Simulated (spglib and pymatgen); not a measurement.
CaMg₂: one structure

Given:

```
CELL_PARAMETERS angstrom
      3.06621     1.77028     5.23519
     -3.06621     1.77028     5.23519
      0.00000    -3.54055     5.23519
ATOMIC_POSITIONS crystal
  Ca 0.12447 0.12447 0.12447
  Ca 0.87553 0.87553 0.87553
  Mg 0.00000 0.50000 0.50000
  Mg 0.50000 0.00000 0.50000
  Mg 0.50000 0.50000 0.00000
  Mg 0.50000 0.50000 0.50000
```

Problem. Reduce this cell to its standard setting and name the space group.

Solution. Trigonal, point group -3m, Pearson symbol hR6; the primitive cell holds 6 atoms. Sites, in one of the equivalent choices of origin:

Space group R-3m, hexagonal axes (No. 166); a = b = 6.132 Å, c = 15.706 Å, α = β = 90.00°, γ = 120.00°

```json
[
 {"atom": "Ca", "site": "6c", "symmetry": "3m", "x": "0.0000", "y": "0.0000", "z": "0.1245"},
 {"atom": "Mg", "site": "9e", "symmetry": ".2/m", "x": "0.0000", "y": "0.5000", "z": "0.0000"},
 {"atom": "Mg", "site": "3b", "symmetry": "-3m", "x": "0.0000", "y": "0.0000", "z": "0.5000"}
]
```

Coordinates from mp-1039529 of the Materials Project (computed, not measured). Worked out with spglib and pymatgen to 0.01 Å.
